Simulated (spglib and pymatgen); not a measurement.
```
CELL_PARAMETERS angstrom
      7.76106     0.00000     0.00000
     -3.88053     6.72128     0.00000
      0.00000     0.00000     3.98424
ATOMIC_POSITIONS crystal
  Nd 0.00000 0.58966 0.50000
  Nd 0.58966 0.00000 0.50000
  Nd 0.41034 0.41034 0.50000
  In 0.00000 0.25407 0.00000
  In 0.25407 0.00000 0.00000
  In 0.74593 0.74593 0.00000
  Pt 0.00000 0.00000 0.50000
  Pt 0.66667 0.33333 0.00000
  Pt 0.33333 0.66667 0.00000
```

Question: Compute the reciprocal basis b1, b2, b3 (a_i·b_j = 2π δ_ij).

Answer: rows in 1/Å:
```
0.8096  0.4674  0.0000
0.0000  0.9348  0.0000
0.0000  0.0000  1.5770
```

Zone volume 1.193 Å⁻³.

Question: How many irreducible k-points remain of a Γ-centred 4×4×6 mesh, with time reversal?

Answer: 16 of 96.

Coordinates from mp-672307 of the Materials Project (computed, not measured). By spglib and pymatgen, symprec 0.01 Å.
